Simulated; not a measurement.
Potential energy curve for SeH (cation, charge +1), lowest triplet found (which spin is the ground state isn't settled by this scan).

- CASSCF(6,5)/cc-pVTZ
- MRCISD+Q = unnamed code with FIC MRCISD+Q on CASSCF(6,5)/cc-pVTZ, cores with 3d frozen
- ROCCSDT(Q) = CCSDT(Q)/B on ROHF/cc-pVTZ, cores with 3d frozen
- ROCCSDT = unnamed code with CCSDT on ROHF/cc-pVTZ, cores with 3d frozen

Energies are in kcal/mol, each relative to the lowest point of its own curve between 1.25 and 1.79 Å, where full CI is lowest.

| R / Å | CASSCF(6,5) | MRCISD+Q | ROCCSDT(Q) | ROCCSDT |
|---|---|---|---|---|
| 1.09 | 77.5 | 76.9 | 76.9 | 76.9 |
| 1.17 | 42.6 | 42.0 | 42.0 | 42.0 |
| 1.25 | 20.8 | 20.3 | 20.3 | 20.3 |
| 1.32 | 9.3 | 8.9 | 9.0 | 9.0 |
| 1.36 | 5.1 | 4.8 | 4.9 | 4.9 |
| 1.44 | 0.6 | 0.6 | 0.6 | 0.6 |
| 1.47 | 0.0 | 0.0 | 0.0 | 0.0 |
| 1.54 | ? | 0.4 | 0.4 | 0.4 |
| 1.57 | ? | 1.1 | 1.1 | 1.1 |
| 1.63 | ? | 3.4 | 3.3 | 3.3 |
| 1.70 | 6.1 | 7.0 | 6.9 | 6.9 |
| 1.79 | 11.3 | 12.7 | 12.5 | 12.5 |
| 1.92 | 19.5 | 21.6 | 21.4 | 21.5 |
| 2.03 | 26.5 | 29.3 | 29.0 | 29.1 |
| 2.22 | 37.2 | 41.4 | 41.1 | 41.2 |
| 2.40 | 45.2 | 50.8 | 50.4 | 50.6 |
| 2.68 | 53.2 | 60.8 | — | — |
| 3.00 | 57.7 | ? | — | — |
| 3.32 | ? | 69.3 | — | — |
| 3.79 | 60.6 | 70.7 | — | — |
| 4.40 | ? | 71.3 | — | — |
| 5.14 | 61.1 | 71.4 | — | — |

Problem. Fill in the missing entries.

Solution. 
- 1.54, CASSCF(6,5): 0.1
- 1.57, CASSCF(6,5): 0.8
- 1.63, CASSCF(6,5): 2.8
- 3.00, MRCISD+Q: 66.7
- 3.32, CASSCF(6,5): 59.6
- 4.40, CASSCF(6,5): 61.0

Dashes: no converged value, or the column stops at the first point that the program doubted or that broke a chosen test of continuity, which isn't proof of a fault.

The T1 diagnostic of CCSD on the restricted reference of ROCCSDT(Q), ROCCSDT exceeds 0.045 at 2.22 to 3.00 Å.
